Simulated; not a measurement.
# SrNiB in the AlB2 type: phonon-mediated transition temperature

What Tc do the phonons of SrNiB in the AlB2 type give, and how does it depend on μ*? The cell shown first is a relaxed one, from steps not shown here.

Calculated with an electronic-structure code; DFT PBE, scalar-relativistic, plane waves, PAW; PAW set soft_1.

The structure was built from a prototype and need not be the compound's stable phase.

In doubt: the program doubts the meshes or the phonons of the coupling sums, which bears on λ, Tc and transport values.

### 1. The cell after earlier relaxation steps

The structure is hexagonal, space group P-6m2 (No. 187). The conventional cell has a = 3.603 Å, b = 3.603 Å, c = 4.602 Å, α = 90.00°, β = 90.00°, γ = 120.00°. Nearest to Sr lie 6 Ni at 3.10 Å and 6 B at 3.10 Å. Nearest to B lie 3 Ni at 2.08 Å and 6 Sr at 3.10 Å. Nearest to Ni lie 3 B at 2.08 Å and 6 Sr at 3.10 Å. Farther neighbours are not listed.

### 2. Resistivity: q 3×3×2, k 9×9×6, scattering 12×12×8

The run that gives the couplings also evaluates McMillan's and Allen and Dynes's formulas and, where asked, the Eliashberg equations, over a range of μ*.

The input, input.yaml:

```yaml
crystal:
  lattice:
    - [3.603335651, -2.3993e-06, 0.0]
    - [-1.8016657476, 3.1205814118, 0.0]
    - [0.0, 0.0, 4.6019958036]
  atoms:
    - { symbol: Sr, position: [0.0, 0.0, 0.0] }
    - { symbol: B, position: [0.3333333333, 0.6666666667, 0.5] }
    - { symbol: Ni, position: [0.6666666667, 0.3333333333, 0.5] }
kpoints:
  mp_grid: { grid: [9, 9, 6] }
hamiltonian:
  xc: pbe
  pseudopotentials: { kind: paw, paw: { folder: soft_1 } }
scf:
  occupations: { method: methfessel_paxton, width: 0.2 }
output:
  eigenvalues: true
phonons:
  method: dfpt
  qmesh: [3, 3, 2]
  temperatures: { t_max: 1000, t_step: 50 }
  qpath:
    path:
      - [[0.0, 0.0, 0.0], [0.5, 0.0, 0.0], [0.33333333, 0.33333333, 0.0], [0.0, 0.0, 0.0], [0.0, 0.0, 0.5], [0.5, 0.0, 0.5], [0.33333333, 0.33333333, 0.5], [0.0, 0.0, 0.5]]
      - [[0.5, 0.0, 0.5], [0.5, 0.0, 0.0]]
      - [[0.33333333, 0.33333333, 0.5], [0.33333333, 0.33333333, 0.0]]
    npoints: 10
  electrical_resistivity:
    mesh: [12, 12, 8]
    temperatures: [20.0, 50.0, 77.0, 100.0, 150.0, 200.0, 300.0, 400.0, 600.0, 800.0]
  superconductivity: { mesh: [12, 12, 8] }
```

Command:

```bash
> dft run input.yaml --threads 4 --pin off --max-ram 12288MiB --backend cpu --events-out ev --progress --plain --runs-dir out
```

Numbers of over 12 decimals in the logs are rounded to 6 here.

Log:

```text
Engine: dft, aarch64-unknown-linux-gnu
Pseudopotentials: kind: paw
Pseudopotential: Sr, paw, valence charge 10, recommended cutoff 420 eV (normal), soft_1/Sr.paw
Pseudopotential: B, paw, valence charge 3, recommended cutoff 420 eV (normal), soft_1/B.paw
Pseudopotential: Ni, paw, valence charge 18, recommended cutoff 420 eV (normal), soft_1/Ni.paw
Functional definition: PBE
  parameter kappa = 0.804
  parameter beta = 0.066725
  exchange = pbe_x(kappa = kappa, mu = beta*pi^2/3)
  correlation = pbe_c(beta = beta)
Crystal: 3 atoms, lattice volume = 51.747 Å³
Basis set: ecut = 420 eV, 999 PW (Γ), exchange–correlation on 50×50×64 points (8 copies of the dense FFT grid, shifted against one another)
Bands: 20, of which v1, the nominal top of the filled ones, is band 16 counted from 1 (15 counted from 0)
Symmetry: 12 space group operations
k-points: 48 of 486 (time reversal used)
Non-local potential: Sr, projectors of the file, l = 0: 3, l = 1: 2, l = 2: 2
Non-local potential: B, projectors of the file, l = 0: 2, l = 1: 2, l = 2: 1
Non-local potential: Ni, projectors of the file, l = 0: 3, l = 1: 2, l = 2: 3, l = 3: 1
PAW form: soft (Blöchl's): semilocal exchange-correlation on the pseudo side does not see the compensation charge
PAW one-centre angular grid: Sr, 110 points (default); XC on 64 Gauss nodes
PAW one-centre angular grid: B, 110 points (default); XC on 64 Gauss nodes
PAW one-centre angular grid: Ni, 590 points (default); XC on 64 Gauss nodes
Initial density: superposition of atomic densities (chi_scale 0.1, normalization cell, long waves kept (reshape's long-wave potential 0.00 eV rms))
Initial wavefunctions: pseudopotential atomic-orbital guess
Functional: x = pbe(κ = 0.804, μ = 0.219515), c = pbe(β = 0.066725)
SCF iter   1: F=—  HF=-9540.816909 eV  |F-HF|=—  |Δ(HF+E_count)|=         —  Δρ=2.04e-1  dr2=1.64e1  ethr=3.10e-3  ⟨swp⟩=6.9  Hψ=5618  notcnv=0
preconditioner: auto → Kerker (q_TF=auto, 2.505 Å⁻¹)  [metal: Δε(μ)=0.009 eV  Ē_g=9.505 eV  σ=0.200 eV  W_gap=0.04  n_scr=20 (ndim 8)  ℏωp=23.7 eV  f_vac=0.000  D(μ)=3.79/eV (n_scr^D=40)]
SCF iter   2: F=—  HF=-9539.860539 eV  |F-HF|=—  |Δ(HF+E_count)|=   9.56e-1  S|Δr|=    0.00e0  Δρ=8.17e-2  dr2=2.95e0  ethr=3.10e-3  ⟨swp⟩=2.0  Hψ=1766  notcnv=0  defer=8
SCF iter   3: F=—  HF=-9539.636743 eV  |F-HF|=—  |Δ(HF+E_count)|=   2.24e-1  S|Δr|=    0.00e0  Δρ=1.49e-2  dr2=1.29e-1  ethr=3.10e-3  ⟨swp⟩=2.0  Hψ=1350  notcnv=0  defer=8
SCF iter   4: F=—  HF=-9539.633038 eV  |F-HF|=—  |Δ(HF+E_count)|=   3.70e-3  S|Δr|=    0.00e0  Δρ=2.79e-3  dr2=3.53e-3  ethr=4.17e-4  ⟨swp⟩=1.0  Hψ=1344  notcnv=0  defer=8
SCF iter   5: F=—  HF=-9539.633546 eV  |F-HF|=—  |Δ(HF+E_count)|=   5.08e-4  S|Δr|=    0.00e0  Δρ=1.63e-3  dr2=1.24e-3  ethr=1.14e-5  ⟨swp⟩=2.1  Hψ=1507  notcnv=0  defer=8
SCF iter   6: F=—  HF=-9539.633529 eV  |F-HF|=—  |Δ(HF+E_count)|=   1.63e-5  S|Δr|=    0.00e0  Δρ=3.61e-4  dr2=9.02e-5  ethr=3.99e-6  ⟨swp⟩=2.0  Hψ=1082  notcnv=0  defer=8
SCF iter   7: F=—  HF=-9539.633556 eV  |F-HF|=—  |Δ(HF+E_count)|=   2.65e-5  S|Δr|=    0.00e0  Δρ=7.87e-5  dr2=6.88e-6  ethr=2.91e-7  ⟨swp⟩=2.4  Hψ=1590  notcnv=0  defer=8
SCF iter   8: F=—  HF=-9539.633568 eV  |F-HF|=—  |Δ(HF+E_count)|=   1.18e-5  S|Δr|=    0.00e0  Δρ=5.42e-5  dr2=2.18e-6  ethr=2.22e-8  ⟨swp⟩=2.5  Hψ=1523  notcnv=0  defer=8
SCF iter   9: F=—  HF=-9539.633567 eV  |F-HF|=—  |Δ(HF+E_count)|=   6.27e-7  S|Δr|=    0.00e0  Δρ=6.59e-6  dr2=2.06e-8  ethr=7.04e-9  ⟨swp⟩=1.1  Hψ=958  notcnv=0  defer=8
SCF iter  10: F=—  HF=-9539.633567 eV  |F-HF|=—  |Δ(HF+E_count)|=   9.64e-9  S|Δr|=    0.00e0  Δρ=1.99e-6  dr2=1.57e-9  ethr=6.64e-11  ⟨swp⟩=2.5  Hψ=1613  notcnv=0  defer=8
[...]
SCF 1 converged in 13 iterations: F = -9539.633567 eV  dr2 = 2.64e-12
  greatest PAW one-centre occupation: 1.000 electrons in one spin orbital (limit 2), on the Ni atom at site 2 (counted from 0), in its partial waves of l = 1
phonons: the bands overlap, so this run is a metal and interpolates without the dipole-dipole term. If the crystal is really an insulator or semiconductor, its LO-TO splitting is missing
NSCF: frozen V_eff on 48 k-points
NSCF: frozen V_eff on 164 k-points
DFPT response loops at q = (0, 0, 0) (fractional): preconditioner auto → Kerker (q_TF=auto, 2.505 Å⁻¹) (partly filled bands, converged f_vac=0.000); β = 1.00, the filter's whole step (`scf.mixing.beta` (0.50) is not read by the response loops under this deck's `scf.mixing.preconditioner`; to damp them name `kerker` or `kerker_dos`, under which they read `scf.mixing.beta`, and type it under 1.00, their step now; both keys bind the ground state too); Broyden in place of MSR1
NSCF: frozen V_eff on 328 k-points
DFPT response loops at q = (0, 0, -0.5) (fractional): mixed as the last ones told, above
NSCF: frozen V_eff on 648 k-points
DFPT response loops at q = (0, 0.333333, 0) (fractional): mixed as the last ones told, above
NSCF: frozen V_eff on 648 k-points
DFPT response loops at q = (0, 0.333333, -0.5) (fractional): mixed as the last ones told, above
NSCF: frozen V_eff on 648 k-points
DFPT response loops at q = (0.333333, 0.333333, 0) (fractional): mixed as the last ones told, above
NSCF: frozen V_eff on 648 k-points
DFPT response loops at q = (0.333333, 0.333333, -0.5) (fractional): mixed as the last ones told, above
[...]
SCF iter   4: F=—  HF=-9539.633038 eV  |F-HF|=—  |Δ(HF+E_count)|=   3.70e-3  S|Δr|=    0.00e0  Δρ=2.79e-3  dr2=3.53e-3  ethr=4.17e-4  ⟨swp⟩=1.0  Hψ=1344  notcnv=0  defer=8
SCF iter   5: F=—  HF=-9539.633546 eV  |F-HF|=—  |Δ(HF+E_count)|=   5.08e-4  S|Δr|=    0.00e0  Δρ=1.63e-3  dr2=1.24e-3  ethr=1.14e-5  ⟨swp⟩=2.1  Hψ=1507  notcnv=0  defer=8
SCF iter   6: F=—  HF=-9539.633529 eV  |F-HF|=—  |Δ(HF+E_count)|=   1.63e-5  S|Δr|=    0.00e0  Δρ=3.61e-4  dr2=9.02e-5  ethr=3.99e-6  ⟨swp⟩=2.0  Hψ=1082  notcnv=0  defer=8
SCF iter   7: F=—  HF=-9539.633556 eV  |F-HF|=—  |Δ(HF+E_count)|=   2.65e-5  S|Δr|=    0.00e0  Δρ=7.87e-5  dr2=6.88e-6  ethr=2.91e-7  ⟨swp⟩=2.4  Hψ=1590  notcnv=0  defer=8
SCF iter   8: F=—  HF=-9539.633568 eV  |F-HF|=—  |Δ(HF+E_count)|=   1.18e-5  S|Δr|=    0.00e0  Δρ=5.42e-5  dr2=2.18e-6  ethr=2.22e-8  ⟨swp⟩=2.5  Hψ=1523  notcnv=0  defer=8
SCF iter   9: F=—  HF=-9539.633567 eV  |F-HF|=—  |Δ(HF+E_count)|=   6.27e-7  S|Δr|=    0.00e0  Δρ=6.59e-6  dr2=2.06e-8  ethr=7.04e-9  ⟨swp⟩=1.1  Hψ=958  notcnv=0  defer=8
SCF iter  10: F=—  HF=-9539.633567 eV  |F-HF|=—  |Δ(HF+E_count)|=   9.64e-9  S|Δr|=    0.00e0  Δρ=1.99e-6  dr2=1.57e-9  ethr=6.64e-11  ⟨swp⟩=2.5  Hψ=1613  notcnv=0  defer=8
[...]
sum rule: each row above includes the acoustic sum rule's correction from the zone centre's row sums; it moved no ω² by more than (0.57 cm⁻¹)²
  mesh force constants: q→R imaginary residual 0.00e0; ASR residual 3.957e-5 → 0.000e0 eV/Å²; symmetrization residual 6.217e-15 eV/Å²
  interpolated dispersion: 93 rows × 9 modes
  density of states and harmonic sums: on the 21×21×14 q-mesh, interpolated from the force constants of a 3×3×2 supercell (no non-analytic term)
  largest difference from the sums on the solved wave vectors: F 4.21e-2 eV, S 5.59e-5 and C_V 1.38e-5 eV/K
  zero-point energy: 0.107361 eV/cell   skipped modes (ω ≤ 0): 8, of them read as no rigid motion or as one in doubt: 5 (5.831e-3 modes/cell left out, lowest -7.19 cm⁻¹)   left out of the sums: 7.02e-4 of the cell's modes: C_V's classical limit lies that fraction below 3 k_B per atom; for a crystal, a wire or a layer, F and S can be off by more, and a phonons.interpolated_qmesh denser along its periods is the remedy for the sampling
--- Electrical resistivity: potentials and phonons of a 3×3×2 supercell ---
  scattering by harmonic phonons alone, with no dipole-dipole term; scattering by other electrons, impurities, surfaces and spin disorder is left out, and so is spin–orbit coupling
  the resistivity is that of a variational response, whose dependence on the energy is improved iteratively
  at the Fermi level of each mesh (of a tensor a third of its trace):
           mesh   spin    states/(eV spin)  plasma energy (eV)         λ      λ_tr    ħω_log (meV)
        12×12×8                     1.2007              5.4909    0.6718    0.7347          20.312
          6×6×4                     1.2691              6.5559    0.8250    0.9085          20.226
  resistivity on the deck's mesh, µΩ·cm:
     T (K)       trace/3  mesh converged            xx            yy            zz    lowest order   relaxation time
     20.00     2.5098e-1              no     4.6946e-2     4.6946e-2     6.5904e-1       4.4917e-1         2.6058e-1
     50.00      4.6144e0              no     9.3183e-1     9.3184e-1      1.1980e1        6.1002e0          4.5203e0
     77.00      1.1803e1              no      2.3355e0      2.3355e0      3.0739e1        1.4311e1          1.1554e1
    100.00      1.9397e1              no      3.7717e0      3.7717e0      5.0647e1        2.2733e1          1.9039e1
    150.00      3.8683e1              no      7.3782e0      7.3783e0      1.0129e2        4.3321e1          3.8176e1
    200.00      5.8932e1              no      1.1246e1      1.1246e1      1.5430e2        6.4356e1          5.8331e1
    300.00      9.7037e1              no      1.8959e1      1.8959e1      2.5319e2        1.0393e2          9.6275e1
    400.00      1.3151e2              no      2.6440e1      2.6440e1      3.4164e2        1.4017e2          1.3057e2
    600.00      1.9342e2              no      4.0857e1      4.0857e1      4.9853e2        2.0634e2          1.9211e2
    800.00      2.4944e2              no      5.4790e1      5.4790e1      6.3873e2        2.6797e2          2.4781e2
  mean free path at 20 K (of a tensor a third of its trace): 1790 nm by what each carries, 1277 by the Fermi surface alone
  mean free path at 50 K (of a tensor a third of its trace): 81.6 nm by what each carries, 66.1 by the Fermi surface alone
  mean free path at 77 K (of a tensor a third of its trace): 31.0 nm by what each carries, 26.2 by the Fermi surface alone
  mean free path at 100 K (of a tensor a third of its trace): 18.8 nm by what each carries, 16.1 by the Fermi surface alone
  mean free path at 150 K (of a tensor a third of its trace): 9.47 nm by what each carries, 8.18 by the Fermi surface alone
  mean free path at 200 K (of a tensor a third of its trace): 6.17 nm by what each carries, 5.37 by the Fermi surface alone
  mean free path at 300 K (of a tensor a third of its trace): 3.67 nm by what each carries, 3.21 by the Fermi surface alone
  mean free path at 400 K (of a tensor a third of its trace): 2.66 nm by what each carries, 2.33 by the Fermi surface alone
  mean free path at 600 K (of a tensor a third of its trace): 1.76 nm by what each carries, 1.53 by the Fermi surface alone
  mean free path at 800 K (of a tensor a third of its trace): 1.34 nm by what each carries, 1.16 by the Fermi surface alone
  the resistivity times a path that all electrons share, by the Fermi surface of the deck's mesh alone (a third of the trace): 2.915e-15 Ω·m²
  not converged in the mesh (λ; λ_tr; the resistivity at 20 K by 95.13 %; the resistivity at 50 K by 100.24 %; the resistivity at 77 K by 109.65 %; the resistivity at 100 K by 117.04 %; the resistivity at 150 K by 129.90 %; the resistivity at 200 K by 139.78 %; the resistivity at 300 K by 155.31 %; the resistivity at 400 K by 166.27 %; the resistivity at 600 K by 178.49 %; the resistivity at 800 K by 179.84 %): betwe [...]
  vibrations of 18 cells: unjudged by the run; compare a larger repeat
  the changes of the potential over all sites missed a rigid shift's by 0.00 % (the site terms' by 0.00 %)
  at the force constants' own smearing the fine mesh and the k-points of their solves give squared frequencies that differ by 59.4 % of the larger at the most, at (0.3333, 0.3333, -0.5)
--- Superconductivity: potentials and phonons of a 3×3×2 supercell ---
           mesh         λ    ħω_log (meV)  μ* declared at (meV)
        12×12×8    0.6718          20.312               29.056
          6×6×4    0.8250          20.226               28.830
  λ by the species' shares of the modes' patterns: Sr 0.1997, B 0.2880, Ni 0.1840
  with the Fermi level up to 49.7 meV (the hardest mode) off, states and modes as they are: density of states 1.0538 to 1.6397 /eV of one spin and cell, λ 0.5952 to 0.7131
  transition temperature on the deck's mesh (K), isotropic and anisotropic, restricted to the Fermi surface (FSR) and over the full bandwidth (FBW), and the last with the density of states resolved in a narrower window:
        μ*   McMillan   Allen–Dynes      iso. FSR      iso. FBW    aniso. FSR    aniso. FBW  narrow window
      0.08      8.733         9.114         8.150         8.148         9.399         9.343          9.334
      0.10      7.394         7.685         6.655         6.656         7.951         7.912          7.903
      0.12      6.144         6.364         5.334         5.333         6.664         6.635          6.630
      0.13      5.556         5.746         4.738         4.735         6.079         6.055          6.051
      0.14      4.994         5.157         4.186         4.180         5.534         5.511          5.510
      0.16      3.953         4.072         3.206         3.195         4.554         4.534          4.537
      0.20      2.236         2.294         1.724         1.701         3.009         2.989          2.999
  isotope coefficients −∂ln Tc/∂ln M under μ* = 0.13, the force constants as they are, of the isotropic transitions restricted to the Fermi surface and over the full bandwidth: Sr 0.111 and 0.111, B 0.081 and 0.082, Ni 0.205 and 0.205
  gaps at the Fermi level over the full bandwidth under μ* = 0.1, 1.978 K: 0.632 to 1.675 meV
  gaps at the Fermi level over the full bandwidth under μ* = 0.13, 1.514 K: 0.418 to 1.286 meV
  gaps at the Fermi level over the full bandwidth under μ* = 0.16, 1.134 K: 0.260 to 0.965 meV
  not converged in the mesh (λ, the transition temperature): between neighbouring meshes, the two finest first, λ moves by 22.80 % and the anisotropic transition temperature over the full bandwidth at μ* = 0.13 by 64.21 %; converged means that the two finest part by at most 2.00 % and 5.00 %
  vibrations of 18 cells: unjudged by the run; compare a larger repeat
  the changes of the potential over all sites missed a rigid shift's by 0.00 % (the site terms' by 0.00 %)
  at the force constants' own smearing the fine mesh and the k-points of their solves give squared frequencies that differ by 59.4 % of the larger at the most, at (0.3333, 0.3333, -0.5)
[key lines of the parts left out:]
SCF converged after 13 iterations
Free energy (F): -9539.633567 eV
Fermi energy:    10.678843 eV
```

The job ended after 6.7 min (4 threads of Arm Neoverse V2, shared host; peak memory 2.9 GiB).

Reading the cycles: dr2 is the Hartree energy of the density residual (eV), the measure of convergence; HF is the Harris–Foulkes estimate of the energy, which meets the free energy F at convergence.

This run has no spin polarisation, although Ni can carry a moment.

This step gave:

```
volume per atom                                                                : 17.25 Å³/atom
metallic on mesh                                                               : yes
gap on the k-mesh                                                              : 0 eV
zero point energy                                                              : 0.1074 eV/cell
share of imaginary modes in the plain interpolation between solved wavevectors : 7.00e-4
highest frequency, solved or plainly interpolated                              : 402.2 cm⁻¹
Debye temperature (second moment)                                              : 412 K
resistivity at 300 K                                                           : 97.04 μΩ cm, mean of the axes
coupling constant λ                                                            : 0.6718
density of states at the Fermi level                                           : 1.201 states/eV a spin and cell
log mean phonon energy ħω_log                                                  : 20.31 meV
transport coupling constant λ_tr                                               : 0.8093, 0.8093, 0.5856 (xx, yy, zz)
Drude plasma energy                                                            : 6.641, 6.641, 1.497 eV (xx, yy, zz)
resistivity times mean free path                                               : 6.331, 6.331, 74.79 × 10⁻¹⁶ Ω m² (xx, yy, zz)
second-moment phonon energy ħω₂                                                : 29.06 meV
```

Transition temperatures:

```tsv
μ*	McMillan Tc (K)	Allen–Dynes Tc (K)	isotropic Fermi-surface Tc (K)	isotropic full bandwidth Tc (K)	anisotropic Fermi-surface Tc (K)	anisotropic full bandwidth Tc (K)	anisotropic narrow window Tc (K)
0.08	8.73	9.11	8.15	8.15	9.4	9.34	9.33
0.1	7.39	7.69	6.65	6.66	7.95	7.91	7.9
0.12	6.14	6.36	5.33	5.33	6.66	6.64	6.63
0.13	5.56	5.75	4.74	4.74	6.08	6.05	6.05
0.14	4.99	5.16	4.19	4.18	5.53	5.51	5.51
0.16	3.95	4.07	3.21	3.19	4.55	4.53	4.54
0.2	2.24	2.29	1.72	1.7	3.01	2.99	3
```

(Part 1 of 2 ends here.)

[Logs are printed without paths, hosts, clocks, repeated set-up lines and the standing remarks that a program may print on its own settings, such as how far it seeks lower states.]

[Hosts, paths, dates, database ids (printed as entryN), source tags and the programs' standing remarks are cut or masked in the printed files.]
